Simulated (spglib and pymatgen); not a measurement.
This cell was written in a non-standard basis with a shifted origin.

```xyz
5
Lattice="-6.7514 1.0190 3.5667 -5.3553 -2.9924 7.3553 2.7153 -0.3017 2.9553" Properties=species:S:1:pos:R:3 pbc="T T T"
Cu    -5.2584    -1.1004     7.8555
Mn     0.7949    -0.1137     2.3945
Se    -3.5715     0.1636     6.4346
Se    -7.6433    -0.3587     7.3820
Tl    -8.2851    -1.5937    10.5860
```

### Question
Find the space group, the conventional cell and the occupied Wyckoff positions.

### Answer
Tetragonal, point group -42m, Pearson symbol tI10; the primitive cell holds 5 atoms. Sites, in one of the equivalent choices of origin:

Space group I-4m2 (No. 119); a = b = 4.025 Å, c = 14.317 Å, α = β = γ = 90.00°

```json
[
 {"atom": "Mn", "site": "2c", "symmetry": "-4m2", "x": "0.0000", "y": "0.5000", "z": "0.2500"},
 {"atom": "Tl", "site": "2a", "symmetry": "-4m2", "x": "0.0000", "y": "0.0000", "z": "0.0000"},
 {"atom": "Cu", "site": "2d", "symmetry": "-4m2", "x": "0.5000", "y": "0.0000", "z": "0.2500"},
 {"atom": "Se", "site": "4e", "symmetry": "2mm.", "x": "0.0000", "y": "0.0000", "z": "0.3585"}
]
```

Coordinates from mp-1221565 of the Materials Project (computed, not measured). By spglib and pymatgen, symprec 0.01 Å.
